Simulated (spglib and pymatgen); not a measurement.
**Er5Si3 in P6₃/mcm**

Space group P6₃/mcm (No. 193); a = b = 8.3221 Å, c = 6.2737 Å, α = β = 90.00°, γ = 120.00°

```
atom  site  symmetry       x       y       z
----  ----  --------  ------  ------  ------
Er      6g       m2m  0.2423  0.2423  0.7500
Er      4d       3.2  0.3333  0.6667  0.0000
Si      6g       m2m  0.3942  0.3942  0.2500
```

Problem. Describe the stacking of atomic layers parallel to (100) and the surface mesh of an ideal cut.

Solution. Surface mesh 6.274 Å × 8.322 Å, angle 90.0°, area 52.21 Å². The stacking repeats (up to a lateral shift) every 7.207 Å. Layers (atoms within 0.1 Å grouped), per mesh:

```json
[
 {"layer": "1", "height (Å)": "0.00", "atoms": "Er2 Si2", "gap to next (Å)": "1.75"},
 {"layer": "2", "height (Å)": "1.75", "atoms": "Er2", "gap to next (Å)": "0.66"},
 {"layer": "3", "height (Å)": "2.40", "atoms": "Er2", "gap to next (Å)": "0.44"},
 {"layer": "4", "height (Å)": "2.84", "atoms": "Si2", "gap to next (Å)": "1.53"},
 {"layer": "5", "height (Å)": "4.37", "atoms": "Si2", "gap to next (Å)": "0.44"},
 {"layer": "6", "height (Å)": "4.80", "atoms": "Er2", "gap to next (Å)": "0.66"},
 {"layer": "7", "height (Å)": "5.46", "atoms": "Er2", "gap to next (Å)": "1.75"}
]
```

The structure is the DFT-relaxed one (GGA, GGA+U or r2SCAN) of Materials Project entry mp-31167. By spglib and pymatgen, symprec 0.01 Å.
